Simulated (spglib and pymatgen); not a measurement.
**CeIrPt: one structure**

```cif
data_Ce4Ir4Pt4
_chemical_formula_sum 'Ce4 Ir4 Pt4'
_space_group_name_H-M_alt 'Imma'
_space_group_IT_number 74
_space_group_name_Hall '-I 2b 2'
_cell_length_a 5.39082
_cell_length_b 5.46377
_cell_length_c 7.69696
_cell_angle_alpha 90.000
_cell_angle_beta 90.000
_cell_angle_gamma 90.000
loop_
_space_group_symop_operation_xyz
  'x, y, z'
  '-x, -y, -z'
  '-x, -y+1/2, z'
  'x, y+1/2, -z'
  'x, -y, -z'
  '-x, y, z'
  '-x, y+1/2, -z'
  'x, -y+1/2, z'
  'x+1/2, y+1/2, z+1/2'
  '-x+1/2, -y+1/2, -z+1/2'
  '-x+1/2, -y, z+1/2'
  'x+1/2, y, -z+1/2'
  'x+1/2, -y+1/2, -z+1/2'
  '-x+1/2, y+1/2, z+1/2'
  '-x+1/2, y, -z+1/2'
  'x+1/2, -y, z+1/2'
loop_
_atom_site_label
_atom_site_type_symbol
_atom_site_symmetry_multiplicity
_atom_site_Wyckoff_symbol
_atom_site_fract_x
_atom_site_fract_y
_atom_site_fract_z
_atom_site_occupancy
Ce1 Ce 4 e 0.00000 0.25000 0.12841 1
Ir1 Ir 4 b 0.00000 0.00000 0.50000 1
Pt1 Pt 4 d 0.25000 0.25000 0.75000 1
```

Problem. Compute the powder pattern for Cu Kα radiation (λ = 1.54184 Å).

Solution. Simulated powder pattern, Cu Kα, λ = 1.54184 Å (kinematic, ideal powder, no thermal factors, no anomalous dispersion; the 30 strongest lines at most, above 1 %, up to 2θ = 90°):

```
2θ (°)  d (Å)  I/Imax (%)    hkl
------  -----  ----------  -----
19.93   4.455          28  (011)
20.11   4.416          28  (101)
32.78   2.732         9.1  (020)
32.96   2.717          34  (112)
33.24   2.695         7.9  (200)
38.76   2.323          97  (121)
38.78   2.322          48  (013)
38.87   2.317          51  (103)
39.06   2.306         100  (211)
40.49   2.228          81  (022)
40.87   2.208          75  (202)
47.24   1.924          11  (004)
47.38   1.919          22  (220)
58.63   1.574         6.4  (132)
62.54   1.485          12  (033)
62.70   1.482          13  (015)
62.74   1.481          25  (231)
62.77   1.480          11  (105)
63.09   1.474          24  (321)
63.17   1.472          12  (303)
68.72   1.366          15  (040)
69.14   1.359          61  (224)
69.78   1.348          15  (400)
81.87   1.177          12  (143)
81.95   1.176         6.4  (035)
82.81   1.166          11  (413)
83.16   1.162          20  (242)
83.20   1.161         9.6  (026)
83.45   1.158          11  (206)
83.91   1.153          21  (422)
```

Structure: Materials Project mp-1226519, relaxed with DFT. Worked out with spglib and pymatgen to 0.01 Å.
